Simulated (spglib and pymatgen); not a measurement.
**NaTmO₂ structure problem**

```yaml
crystal:
  lattice:
    - [-2.26360, 2.26360, 4.98763]
    - [2.26360, -2.26360, 4.98763]
    - [2.26360, 2.26360, -4.98763]
  atoms:
    - { symbol: Na, position: [0.25000, 0.75000, 0.50000] }
    - { symbol: Na, position: [0.50000, 0.50000, 0.00000] }
    - { symbol: Tm, position: [0.75000, 0.25000, 0.50000] }
    - { symbol: Tm, position: [0.00000, 0.00000, 0.00000] }
    - { symbol: O, position: [0.97334, 0.47334, 0.50000] }
    - { symbol: O, position: [0.22334, 0.22334, 0.00000] }
    - { symbol: O, position: [0.77666, 0.77666, 0.00000] }
    - { symbol: O, position: [0.52666, 0.02666, 0.50000] }
```

**Question.** Compute the reciprocal basis b1, b2, b3 (a_i·b_j = 2π δ_ij).

**Answer.** rows in 1/Å:
```
0.0000  1.3879  0.6299
1.3879  0.0000  0.6299
1.3879  1.3879  0.0000
```

Zone volume 2.427 Å⁻³.

**Question.** Reduce the Γ-centred 10×10×10 Monkhorst–Pack mesh by symmetry and time reversal: how many points are left?

**Answer.** 102 of 1000.

**Question.** Which high-symmetry points and path would a band plot use?

**Answer.** This is not unique; one that fits is the path of Hinuma et al. (seekpath, lattice type tI2): Γ–X, X–P, P–N, N–Γ, Γ–M, M–S, S_0–Γ, X–R, G–M.

| point | k1 | k2 | k3 |
|---|---|---|---|
| Γ | 0.0000 | 0.0000 | 0.0000 |
| X | 0.0000 | 0.0000 | 0.5000 |
| P | 0.2500 | 0.2500 | 0.2500 |
| N | 0.0000 | 0.5000 | 0.0000 |
| M | 0.5000 | 0.5000 | -0.5000 |
| S | 0.3015 | 0.6985 | -0.3015 |
| S_0 | -0.3015 | 0.3015 | 0.3015 |
| R | -0.1030 | 0.1030 | 0.5000 |
| G | 0.5000 | 0.5000 | -0.1030 |

The structure is the DFT-relaxed one (GGA, GGA+U or r2SCAN) of Materials Project entry mp-754334. By spglib and pymatgen, symprec 0.01 Å.
